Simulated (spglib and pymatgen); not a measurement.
Given:

```
TbCrB4
1.0
    5.94377     0.00000     0.00000
    0.00000    11.48440     0.00000
    0.00000     0.00000     3.46056
Tb Cr B
4 4 16
Cartesian
  3.71533   4.00943   0.00000
  2.22844   7.47497   0.00000
  0.74345   1.73277   0.00000
  5.20032   9.75163   0.00000
  3.69714   0.90865   0.00000
  2.24663  10.57575   0.00000
  0.72526   4.83355   0.00000
  5.21851   6.65085   0.00000
  4.64030   2.10865   1.73028
  1.30347   9.37575   1.73028
  1.66842   3.63355   1.73028
  4.27535   7.85085   1.73028
  5.12698   0.37462   1.73028
  0.81679  11.10978   1.73028
  2.15509   5.36758   1.73028
  3.78868   6.11682   1.73028
  5.27331   5.20795   1.73028
  0.67046   6.27645   1.73028
  2.30143   0.53425   1.73028
  3.64234  10.95015   1.73028
  5.80136   3.54661   1.73028
  0.14241   7.93779   1.73028
  2.82947   2.19559   1.73028
  3.11430   9.28881   1.73028
```

### Question
Reduce this cell to its standard setting and name the space group.

### Answer
Orthorhombic, point group mmm, Pearson symbol oP24; the primitive cell holds 24 atoms. Sites, in one of the equivalent choices of origin:

Space group Pbam (No. 55); a = 5.944 Å, b = 11.484 Å, c = 3.461 Å, α = 90.00°, β = 90.00°, γ = 90.00°

```
atom  site  symmetry       x       y       z
----  ----  --------  ------  ------  ------
Tb      4g       ..m  0.1251  0.1509  0.0000
Cr      4g       ..m  0.1220  0.4209  0.0000
B       4h       ..m  0.2807  0.3164  0.5000
B       4h       ..m  0.3626  0.4674  0.5000
B       4h       ..m  0.3872  0.0465  0.5000
B       4h       ..m  0.4760  0.1912  0.5000
```

Structure: Materials Project mp-1190703, relaxed with DFT. By spglib and pymatgen, symprec 0.01 Å.
